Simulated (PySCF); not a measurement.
Gas-phase reaction: trisilylamine + 4 NH = 3 HSiNH₂ + 2 NH₂

Method: PySCF energies plus ideal-gas RRHO corrections (1 bar). † marks an energy on the PBE0/def2-TZVP geometry and frequencies. MP2 freezes the core. Open shells (unrestricted): NH (multiplicity 3), NH₂ (multiplicity 2); the rest are closed-shell singlets. B3LYP is the form with VWN-RPA correlation. HSiNH₂: computed as isolated molecules; such fragments, hydroxides, amides, oligomers or adducts are transient or little studied in the gas. MP2 isn't extrapolated to the basis-set limit.

PBE0/def2-SVP† gives ΔH°(298 K) = -636 kJ.

Question: What do ωB97M-V/def2-TZVP†, B3LYP/def2-TZVP†, MP2/def2-SVP† give?

Answer: ωB97M-V/def2-TZVP†: -655 kJ; B3LYP/def2-TZVP†: -653 kJ; MP2/def2-SVP†: -576 kJ. For scale, ΔH°(298 K) is -636 kJ at this level, -655 kJ at ωB97M-V/def2-TZVP†, and runs from -885 to -68 kJ over the 17 levels computed.
